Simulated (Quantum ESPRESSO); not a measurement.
Field gradients of Cs3ScBr6 from PBE PAW (JTH datasets; density from pw.x of a modified build of Quantum ESPRESSO, gradients reconstructed from it by a script). The input of pw.x:

```
&CONTROL
  calculation = 'scf'
  prefix = 'x'
  pseudo_dir = './pseudo'
  outdir = './out'
  tprnfor = .true.
/
&SYSTEM
  ibrav = 0
  nat = 10
  ntyp = 3
  ecutwfc = 40
  ecutrho = 160
  occupations = 'fixed'
  nbnd = 44
/
&ELECTRONS
  conv_thr = 1e-11
/
ATOMIC_SPECIES
Cs 132.905 Cs.GGA_PBE-JTH.UPF
Sc 44.956 Sc.GGA_PBE-JTH.UPF
Br 79.904 Br.GGA_PBE-JTH.UPF
CELL_PARAMETERS angstrom
    0.000000000000     6.077060000000     6.077060000000
    6.077060000000     0.000000000000     6.077060000000
    6.077060000000     6.077060000000     0.000000000000
ATOMIC_POSITIONS crystal
Cs     0.750000000000     0.750000000000     0.750000000000
Cs     0.250000000000     0.250000000000     0.250000000000
Cs     0.500000000000     0.500000000000     0.500000000000
Sc     0.000000000000     0.000000000000     0.000000000000
Br     0.780840000000     0.219160000000     0.219160000000
Br     0.219160000000     0.780840000000     0.780840000000
Br     0.219160000000     0.780840000000     0.219160000000
Br     0.780840000000     0.219160000000     0.780840000000
Br     0.219160000000     0.219160000000     0.780840000000
Br     0.780840000000     0.780840000000     0.219160000000
K_POINTS automatic
3 3 3 0 0 0
```
The geometry is a computed Materials Project entry, not a measured one. It is Cs3ScBr6 in Fm-3m; whether this form has been observed was not checked. Stability against distortions was not tested. The run has no spin polarisation.

Vzz is the sum of three terms, each taken along its main axis: the smooth valence density, the ions (nucleus and frozen core) with the augmentation charges of all other spheres, and the all-electron minus smooth density in the atom's own sphere. The split hangs on the datasets.  Cores are frozen. Against all-electron runs on small test molecules, this scheme's |Vzz| missed by −5 % on Br.

```csv
site,smooth valence density,ions and other spheres,own sphere,Vzz (a.u.)
"Br (atoms 5, 6, 7, 8, 9, 10)",-0.147,0.175,___,___
```

Problem. Some entries are withheld; supply them.

Solution. 
- Br (atoms 5, 6, 7, 8, 9, 10), own sphere: 1.105
- Br (atoms 5, 6, 7, 8, 9, 10), Vzz (a.u.): 1.133
